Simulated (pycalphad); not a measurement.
## Phase fractions of Mg-7.12Zn (at.%)

All values are pycalphad results on the COST 507 light-alloy database (1999) (1 atm), not direct measurements. The data set is of 1999 and partly superseded. Phase fractions are per mole of atoms.

```csv
T (°C),LIQUID,HCP_A3,MG7ZN3,MGZN
602,1.000,-,-,-
577,0.803,0.197,-,-
552,0.591,0.409,-,-
527,0.463,0.537,-,-
502,0.378,0.622,-,-
477,0.317,0.683,-,-
452,0.271,0.729,-,-
427,0.236,0.764,-,-
402,(withheld),(withheld),-,-
377,0.185,0.815,-,-
352,(withheld),(withheld),-,-
327,-,0.828,0.172,-
302,-,0.905,-,0.095
277,-,0.899,-,0.101
252,-,0.893,-,0.107
227,-,0.888,-,0.112
202,-,0.883,-,0.117
177,-,0.879,-,0.121
152,-,0.876,-,0.124
127,-,0.873,-,0.127
102,-,0.870,-,0.130
77,-,0.868,-,0.132
```

Task: What belongs in the gaps?

Result: 
- 402, LIQUID: 0.208
- 402, HCP_A3: 0.792
- 352, LIQUID: 0.167
- 352, HCP_A3: 0.833

Database names, with the compositions (at.%) that they take in these runs: MG7ZN3: Mg 72 Zn 28; MGZN: Zn 52 Mg 48. HCP_A3 is hcp.
